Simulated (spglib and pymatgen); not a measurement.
Ba₂RuO₄ structure problem

```
CELL_PARAMETERS angstrom
     -2.00716     2.00716     6.73313
      2.00716    -2.00716     6.73313
      2.00716     2.00716    -6.73313
ATOMIC_POSITIONS crystal
  Ba 0.35487 0.35487 0.00000
  Ba 0.64513 0.64513 0.00000
  Ru 0.00000 0.00000 0.00000
  O  0.15277 0.15277 0.00000
  O  0.84723 0.84723 0.00000
  O  0.50000 0.00000 0.50000
  O  0.00000 0.50000 0.50000
```

Q: Compute the reciprocal basis b1, b2, b3 (a_i·b_j = 2π δ_ij).

A: rows in 1/Å:
```
0.0000  1.5652  0.4666
1.5652  0.0000  0.4666
1.5652  1.5652  0.0000
```

Zone volume 2.286 Å⁻³.

Q: Reduce the Γ-centred 12×12×12 Monkhorst–Pack mesh by symmetry and time reversal: how many points are left?

A: 163 of 1728.

Q: Give a standard band path and its points in this reciprocal basis.

A: One answer among several that fit: the path of Hinuma et al. (seekpath, lattice type tI2): Γ–X, X–P, P–N, N–Γ, Γ–M, M–S, S_0–Γ, X–R, G–M.

```json
[
 {"point": "Γ", "k1": "0.0000", "k2": "0.0000", "k3": "0.0000"},
 {"point": "X", "k1": "0.0000", "k2": "0.0000", "k3": "0.5000"},
 {"point": "P", "k1": "0.2500", "k2": "0.2500", "k3": "0.2500"},
 {"point": "N", "k1": "0.0000", "k2": "0.5000", "k3": "0.0000"},
 {"point": "M", "k1": "0.5000", "k2": "0.5000", "k3": "-0.5000"},
 {"point": "S", "k1": "0.2722", "k2": "0.7278", "k3": "-0.2722"},
 {"point": "S_0", "k1": "-0.2722", "k2": "0.2722", "k3": "0.2722"},
 {"point": "R", "k1": "-0.0444", "k2": "0.0444", "k3": "0.5000"},
 {"point": "G", "k1": "0.5000", "k2": "0.5000", "k3": "-0.0444"}
]
```

The structure is the DFT-relaxed one (GGA, GGA+U or r2SCAN) of Materials Project entry mp-1025237. Analysis: spglib and pymatgen, 0.01 Å.
